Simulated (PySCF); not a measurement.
Gas-phase reaction: 2 AlCl + 4 HCl + N₂ ⇌ 2 AlCl₂NH₂ + 2 Cl

Computed with PySCF and rigid-rotor harmonic-oscillator thermochemistry at 1 bar. † marks an energy on the PBE0/def2-TZVP geometry and frequencies; other levels use their own. MP2 and CCSD(T) freeze the core. 6-31G* has spherical d functions here. Open shells (unrestricted): Cl (multiplicity 2, electronic degeneracy 6); the rest are closed-shell singlets. Spin-orbit splitting is ignored; it lowers the true energy and changes the entropy of Cl. AlCl₂NH₂: computed as isolated molecules; such fragments, hydroxides, amides, oligomers or adducts are transient or little studied in the gas. MP2 isn't extrapolated to the basis-set limit; its ΔH°(298 K) is -274.2 kJ in def2-SVP and -275.2 kJ in def2-TZVPP. CCSD(T) isn't extrapolated to the basis-set limit; its ΔH°(298 K) is -233.9 kJ in def2-SVP and -250.2 kJ in def2-TZVPP. The harmonic model lacks anharmonicity and excited electronic states, which grow with temperature; levels with a mode under 35 cm⁻¹ are left out.

ΔH° and ΔS° at 298 K: CCSD(T)/def2-SVP† -234 kJ, -412 J/K; HF/6-31G* -367 kJ, -419 J/K; M06-2X/def2-TZVP† -281 kJ, -412 J/K; MP2/def2-TZVPP† -275 kJ, -412 J/K.

With the heat capacities included, give log10 K (1 bar) at 500, 1000, 1600, 1800, 2000 K from CCSD(T)/def2-SVP†, HF/6-31G*, M06-2X/def2-TZVP†, MP2/def2-TZVPP†.


| T (K) | CCSD(T)/def2-SVP† | HF/6-31G* | M06-2X/def2-TZVP† | MP2/def2-TZVPP† |
|---|---|---|---|---|
| 500 | 2.9 | 16.5 | 7.9 | 7.3 |
| 1000 | -8.9 | -2.3 | -6.4 | -6.7 |
| 1600 | -12.9 | -9.0 | -11.4 | -11.6 |
| 1800 | -13.6 | -10.2 | -12.2 | -12.4 |
| 2000 | -14.1 | -11.1 | -12.9 | -13.0 |
